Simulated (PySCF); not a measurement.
Gas-phase reaction: 2 Na + Br₂ ⇌ 2 NaBr

Method: PySCF energies (xtb for GFN2) plus ideal-gas RRHO corrections (1 bar). The comparison is the NASA 1993 polynomial table, which mixes measured and estimated data. † marks an energy on the PBE0/def2-TZVP geometry and frequencies; other levels use their own. CCSD(T) freezes the core. Open shells (unrestricted): Na (multiplicity 2); the rest are closed-shell singlets. GFN2 has no spin-polarisation term. For Na the outer core is correlated in a valence basis, which is rough. Br: all electrons, no relativistic terms. CCSD(T) isn't extrapolated to the basis-set limit; its ΔH°(298 K) is -511.6 kJ in def2-SVP and -517.5 kJ in def2-TZVPP. The harmonic model lacks anharmonicity and excited electronic states, which grow with temperature; levels with a mode under 35 cm⁻¹ are left out. The table's entry may be an old estimate for NaBr (not checked at source).

ΔH° and ΔS° at 298 K: table -533 kJ, -70 J/K; BLYP/def2-TZVP† -483 kJ, -70 J/K; CCSD(T)/def2-SVP† -512 kJ, -70 J/K; CCSD(T)/def2-TZVPP† -517 kJ, -70 J/K; GFN2-xTB -608 kJ, -71 J/K.

### Question
With the heat capacities included, give log10 K at 500, 1400, 1600, 1800, 2500 K for each.

### Answer
```csv
T (K),table,BLYP/def2-TZVP†,CCSD(T)/def2-SVP†,CCSD(T)/def2-TZVPP†,GFN2-xTB
500,52.0,46.7,49.7,50.4,59.8
1400,16.1,14.2,15.2,15.5,18.8
1600,13.6,11.9,12.8,13.0,15.9
1800,11.6,10.1,10.9,11.1,13.7
2500,7.2,6.1,6.7,6.8,8.7
```
Ten kJ in ΔG° is worth 1.04 decades in K at 500 K and 0.21 at 2500 K. Holding ΔH° and ΔS° at their 298 K values would give 7.5 (table), 6.4 (BLYP/def2-TZVP†), 7.0 (CCSD(T)/def2-SVP†) at 2500 K.
